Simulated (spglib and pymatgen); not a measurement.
## NdGeBO5 in P2₁/c

Space group P2₁/c (No. 14); a = 5.0100 Å, b = 7.6811 Å, c = 10.1434 Å, α = γ = 90.00°, β = 91.94°

```csv
atom,site,symmetry,x,y,z
Nd,4e,1,0.0067,0.6080,0.1793
Ge,4e,1,0.4711,0.2655,0.0758
B,4e,1,0.5450,0.4038,0.3307
O,4e,1,0.2662,0.3968,0.3105
O,4e,1,0.3388,0.7856,0.0640
O,4e,1,0.7025,0.3400,0.2044
O,4e,1,0.2222,0.4109,0.0276
O,4e,1,0.3289,0.0790,0.1500
```

Question: Generate every atomic position in the conventional cell.

Answer: 32 atoms, in fractional coordinates:

```tsv
atom	x	y	z
Nd	0.0067	0.6080	0.1793
Nd	0.0067	0.8920	0.6793
Nd	0.9933	0.1080	0.3207
Nd	0.9933	0.3920	0.8207
Ge	0.4711	0.2345	0.5758
Ge	0.4711	0.2655	0.0758
Ge	0.5289	0.7345	0.9242
Ge	0.5289	0.7655	0.4242
B	0.4550	0.5962	0.6693
B	0.4550	0.9038	0.1693
B	0.5450	0.0962	0.8307
B	0.5450	0.4038	0.3307
O	0.2662	0.1032	0.8105
O	0.2662	0.3968	0.3105
O	0.7338	0.6032	0.6895
O	0.7338	0.8968	0.1895
O	0.3388	0.7144	0.5640
O	0.3388	0.7856	0.0640
O	0.6612	0.2144	0.9360
O	0.6612	0.2856	0.4360
O	0.2975	0.6600	0.7956
O	0.2975	0.8400	0.2956
O	0.7025	0.1600	0.7044
O	0.7025	0.3400	0.2044
O	0.2222	0.0891	0.5276
O	0.2222	0.4109	0.0276
O	0.7778	0.5891	0.9724
O	0.7778	0.9109	0.4724
O	0.3289	0.0790	0.1500
O	0.3289	0.4210	0.6500
O	0.6711	0.5790	0.3500
O	0.6711	0.9210	0.8500
```

The structure is the DFT-relaxed one (GGA, GGA+U or r2SCAN) of Materials Project entry mp-540996. Worked out with spglib and pymatgen to 0.01 Å.
